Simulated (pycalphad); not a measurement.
CALPHAD calculation (pycalphad, COST 507 light-alloy database (1999)), 1 atm. No gas phase is included, though pure Mg would boil below 1377 °C. These are 1990s assessments: newer ones move some temperatures and phases. Diffusion is slow at the low end, where real alloys seldom reach equilibrium.

Molar enthalpy of Mg-6.17Mn (at.%) in equilibrium (SER reference):

| T (°C) | H (kJ/mol) | phases |
|---|---|---|
| 1377 | 53.39 | liquid |
| 1277 | 49.87 | liquid |
| 1227 | 48.12 | liquid |
| 1177 | 46.36 | liquid |
| 1077 | 42.36 | liquid + β-Mn |
| 977 | 38.43 | liquid + β-Mn |
| 877 | 34.61 | liquid + β-Mn |
| 777 | 30.89 | liquid + β-Mn |
| 677 | 27.13 | liquid + α-Mn |
| 627 | 17.44 | hcp + α-Mn |
| 577 | 15.77 | hcp + α-Mn |
| 477 | 12.58 | hcp + α-Mn |
| 377 | 9.56 | hcp + α-Mn |
| 277 | 6.69 | hcp + α-Mn |
| 177 | 3.94 | hcp + α-Mn |
| 77 | 1.31 | hcp + α-Mn |

Cooling from 1177 °C to 627 °C, across the freezing range, releases 28.9 kJ/mol, or 1100 J/g. The slope is 35 J/(mol K) in the liquid and 33 J/(mol K) just below the solidus, where it includes any heat of precipitation. Liquidus 1168 °C, solidus 651 °C. Changes were sought between steps of 50 K, so a narrower field can be missed.
